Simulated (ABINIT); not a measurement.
**A self-consistent single point of MgF₂ (P4_2/mnm, 6 atoms in the cell) with ABINIT**

Method: PBE, norm-conserving pseudopotentials (PseudoDojo nc-sr-05 PBE standard) (plane waves; ABINIT 10.0.3).

The input file:

```
# MgF2, PseudoDojo nc-sr-05 PBE standard
pp_dirpath "./"
pseudos "Mg.upf, F.upf"
acell 8.7214640104 8.7214640104 5.7594694881
rprim
         1.0000000000    0.0000000000    0.0000000000
         0.0000000000    1.0000000000    0.0000000000
         0.0000000000    0.0000000000    1.0000000000
natom 6
ntypat 2
znucl 12 9
typat 1 1 2 2 2 2
xred
         0.5000000000    0.5000000000    0.5000000000
         0.0000000000    0.0000000000    0.0000000000
         0.6970800000    0.6970800000    0.0000000000
         0.3029200000    0.3029200000    0.0000000000
         0.8029200000    0.1970800000    0.5000000000
         0.1970800000    0.8029200000    0.5000000000
ecut 42
ixc 11
occopt 1
nband 28
kptopt 1
ngkpt 3 3 5
nshiftk 1
shiftk 0 0 0
nstep 60
tolvrs 1.0e-12
diemac 6
prtwf 0
prtden 0
prtvol 1
enunit 2
```

The program printed (abridged):

```
 Symmetries : space group P4_2/m n m (#136); Bravais tP (primitive tetrag.)

 -outvars: echo values of preprocessed input variables --------
            acell      8.7214640104E+00  8.7214640104E+00  5.7594694881E+00 Bohr
           diemac      6.00000000E+00
             ecut      4.20000000E+01 Hartree
           enunit           2
              ixc          11
         kptrlatt        3    0    0      0    3    0      0    0    5
          kptrlen      2.61643920E+01
            natom           6
            nband          28
            ngfft          54      54      36
             nkpt           9
            nstep          60
             nsym          16
           ntypat           2
          spgroup         136
           tolvrs      1.00000000E-12
            typat      1  1  2  2  2  2
             xred      5.0000000000E-01  5.0000000000E-01  5.0000000000E-01
                       0.0000000000E+00  0.0000000000E+00  0.0000000000E+00
                       6.9708000000E-01  6.9708000000E-01  0.0000000000E+00
                       3.0292000000E-01  3.0292000000E-01  0.0000000000E+00
                       8.0292000000E-01  1.9708000000E-01  5.0000000000E-01
                       1.9708000000E-01  8.0292000000E-01  5.0000000000E-01
            znucl       12.00000    9.00000

== DATASET  1 ==================================================================

 Exchange-correlation functional for the present dataset will be:
  GGA: Perdew-Burke-Ernzerhof functional - ixc=11
 Citation for XC functional:
  J.P.Perdew, K.Burke, M.Ernzerhof, PRL 77, 3865 (1996)

 Real(R)+Recip(G) space primitive vectors, cartesian coordinates (Bohr,Bohr^-1):
 R(1)=  8.7214640  0.0000000  0.0000000  G(1)=  0.1146596  0.0000000  0.0000000
 R(2)=  0.0000000  8.7214640  0.0000000  G(2)=  0.0000000  0.1146596  0.0000000
 R(3)=  0.0000000  0.0000000  5.7594695  G(3)=  0.0000000  0.0000000  0.1736271
 Unit cell volume ucvol=  4.3808791E+02 bohr^3
 Angles (23,13,12)=  9.00000000E+01  9.00000000E+01  9.00000000E+01 degrees

 getcut: wavevector=  0.0000  0.0000  0.0000  ngfft=  54  54  36
         ecut(hartree)=     42.000   => boxcut(ratio)=   2.12234

12 -101130 1 -1 1510                          pspcod,pspxc,lmax,lloc,mmax
     nproj     2     2     0

12 -101130 2 -1 832                           pspcod,pspxc,lmax,lloc,mmax
     nproj     2     2     1

   1.82217311E+03                                ecore*ucvol(ha*bohr**3)

_setup2: Arith. and geom. avg. npw (full set) are    5693.267    5693.254

--- !BeginCycle
solver: {iscf: 7, nstep: 60, nline: 4, wfoptalg: 0, }
tolerances: {tolvrs: 1.00E-12, }
...

     iter   Etot(hartree)      deltaE(h)  residm     vres2
 ETOT  1  -217.57221979481    -2.176E+02 1.709E-01 4.678E+02
 ETOT  2  -217.68635226318    -1.141E-01 8.468E-03 4.233E+02
 ETOT  3  -217.84610452707    -1.598E-01 2.935E-03 6.961E+00
 ETOT  4  -217.84830096869    -2.196E-03 1.645E-03 5.299E-02
 ETOT  5  -217.84831127651    -1.031E-05 1.254E-03 5.713E-03
 ETOT  6  -217.84831259111    -1.315E-06 4.841E-04 1.935E-04
 ETOT  7  -217.84831260755    -1.644E-08 2.977E-04 1.376E-05
 ETOT  8  -217.84831261012    -2.571E-09 1.093E-04 6.149E-08
 ETOT  9  -217.84831261012    -6.253E-12 6.802E-05 1.265E-09
 ETOT 10  -217.84831261012     4.263E-13 2.518E-05 4.378E-11
 ETOT 11  -217.84831261012    -1.535E-12 1.530E-05 1.065E-12
 ETOT 12  -217.84831261013    -9.180E-12 5.706E-06 1.230E-14

 At SCF step   12       vres2   =  1.23E-14 < tolvrs=  1.00E-12 =>converged.

 Cartesian components of stress tensor (hartree/bohr^3)
  sigma(1 1)= -1.64434652E-04  sigma(3 2)=  0.00000000E+00
  sigma(2 2)= -1.64434652E-04  sigma(3 1)=  0.00000000E+00
  sigma(3 3)= -1.75336424E-04  sigma(2 1)=  0.00000000E+00

 ----iterations are completed or convergence reached----

 reduced coordinates (array xred) for    6 atoms
       0.500000000000      0.500000000000      0.500000000000
       0.000000000000      0.000000000000      0.000000000000
       0.697080000000      0.697080000000      0.000000000000
       0.302920000000      0.302920000000      0.000000000000
       0.802920000000      0.197080000000      0.500000000000
       0.197080000000      0.802920000000      0.500000000000
 cartesian forces (eV/Angstrom) at end:
    1     -0.00000000000000    -0.00000000000000    -0.00000000000000
    2     -0.00000000000000    -0.00000000000000    -0.00000000000000
    3      0.01431715981112     0.01431715981112    -0.00000000000000
    4     -0.01431715981112    -0.01431715981112    -0.00000000000000
    5     -0.01431715981112     0.01431715981112    -0.00000000000000
    6      0.01431715981112    -0.01431715981112    -0.00000000000000
 frms,max,avg= 9.5447732E-03 1.4317160E-02   0.000E+00  0.000E+00  0.000E+00 e/A
 length scales=  8.721464010400  8.721464010400  5.759469488100 bohr
              =  4.615199979842  4.615199979842  3.047779986672 angstroms
 Fermi (or HOMO) energy (hartree) =   0.00404   Average Vxc (hartree)=  -0.36574
 Eigenvalues (hartree) for nkpt=   9  k points:
 kpt#   1, nband= 28, wtk=  0.02222, kpt=  0.0000  0.0000  0.0000 (reduced coord)
  -2.60016   -2.60013   -1.38011   -1.38011   -1.37902   -1.37902   -1.37892   -1.37879
  -0.75604   -0.72524   -0.72524   -0.72283   -0.14587   -0.08782   -0.07291   -0.07291
  -0.06619   -0.06498   -0.04125   -0.04125   -0.02311   -0.00802   -0.00802    0.00404
   0.26827    0.45754    0.45754    0.51308
 prteigrs : prtvol=0 or 1, do not print more k-points.

 Fermi (or HOMO) energy (eV) =   0.10986   Average Vxc (eV)=  -9.95217
 Eigenvalues (   eV  ) for nkpt=   9  k points:
 kpt#   1, nband= 28, wtk=  0.02222, kpt=  0.0000  0.0000  0.0000 (reduced coord)
 -70.75404  -70.75307  -37.55476  -37.55476  -37.52501  -37.52501  -37.52230  -37.51867
 -20.57299  -19.73485  -19.73485  -19.66917   -3.96931   -2.38960   -1.98389   -1.98389
  -1.80104   -1.76823   -1.12260   -1.12260   -0.62895   -0.21814   -0.21814    0.10986
   7.30005   12.45035   12.45035   13.96167
 prteigrs : prtvol=0 or 1, do not print more k-points.

--- !EnergyTerms
comment             : Components of total free energy in Hartree
kinetic             :  1.33364537509264E+02
hartree             :  7.01199024362212E+01
xc                  : -3.83174094485778E+01
Ewald energy        : -1.25177541740509E+02
psp_core            :  4.15937777152849E+00
local_psp           : -2.15258450443931E+02
non_local_psp       : -4.67387286941287E+01
total_energy        : -2.17848312610134E+02
total_energy_eV     : -5.92795405768763E+03
band_energy         : -3.41998446990650E+01
...

-Cartesian components of stress tensor (GPa)         [Pressure=  4.9447E+00 GPa]
- sigma(1 1)= -4.83783369E+00  sigma(3 2)=  0.00000000E+00
- sigma(2 2)= -4.83783369E+00  sigma(3 1)=  0.00000000E+00
- sigma(3 3)= -5.15857481E+00  sigma(2 1)=  0.00000000E+00

 Calculation completed.
```

The run converged in 12 iterations.

The starting cell comes from a database of computed structures (which also holds hypothetical and non-ambient phases and stackings), without a prior relaxation at this level. With a pressure of about 5 GPa the cell is away from its equilibrium volume at this level.

Cost on one core of a shared machine: roughly 40 s.
